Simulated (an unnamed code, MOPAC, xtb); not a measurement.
Dissociation curve of SMILES [SeH2]. The Se1–H3 bond (Se1 also carries H; H3 carries nothing else) is varied alone, starting from the PBE0/def2-TZVP optimised geometry. Each curve is given relative to its own lowest point near equilibrium.

```json
[
 {"R / Å": "1.17", "A": "38.6", "B": "27.5", "C": "33.5"},
 {"R / Å": "1.26", "A": "16.0", "B": "12.0", "C": "11.8"},
 {"R / Å": "1.33", "A": "6.3", "B": "4.8", "C": "3.7"},
 {"R / Å": "1.39", "A": "1.9", "B": "1.4", "C": "0.6"},
 {"R / Å": "1.41", "A": "1.0", "B": "0.7", "C": "0.1"},
 {"R / Å": "1.47", "A": "0.0", "B": "0.0", "C": "0.0"},
 {"R / Å": "1.52", "A": "0.6", "B": "0.6", "C": "1.1"},
 {"R / Å": "1.58", "A": "2.5", "B": "2.6", "C": "3.4"},
 {"R / Å": "1.62", "A": "4.4", "B": "4.6", "C": "5.5"},
 {"R / Å": "1.68", "A": "7.8", "B": "8.4", "C": "9.2"},
 {"R / Å": "1.85", "A": "20.0", "B": "22.6", "C": "22.9"},
 {"R / Å": "1.99", "A": "30.9", "B": "36.5", "C": "35.6"},
 {"R / Å": "2.19", "A": "45.2", "B": "57.2", "C": "53.1"},
 {"R / Å": "2.44", "A": "59.5", "B": "81.2", "C": "72.4"},
 {"R / Å": "2.63", "A": "67.2", "B": "96.9", "C": "84.7"},
 {"R / Å": "2.92", "A": "74.6", "B": "116.0", "C": "99.2"},
 {"R / Å": "3.28", "A": "78.8", "B": "132.7", "C": "110.9"},
 {"R / Å": "3.58", "A": "80.3", "B": "142.0", "C": "—"},
 {"R / Å": "3.97", "A": "81.1", "B": "150.1", "C": "—"},
 {"R / Å": "4.47", "A": "81.3", "B": "156.5", "C": "—"},
 {"R / Å": "5.17", "A": "81.4", "B": "162.0", "C": "—"}
]
```

Energies in kcal/mol.

### Question
Assign the columns to these levels of theory: GFN1-xTB (xtb); the unnamed code with SC NEVPT2 on CASSCF(8,6)/cc-pVTZ, cores with 3d frozen; PM7, restricted, heats of formation (MOPAC).

### Answer
A is NEVPT2; B is PM7; C is GFN1-xTB.

Dashes: no converged value, or the column stops at the first point that the program doubted or that broke a chosen test of continuity, which isn't proof of a fault.

The restricted form behind PM7 keeps the bonding electrons paired and can't separate into open-shell fragments.
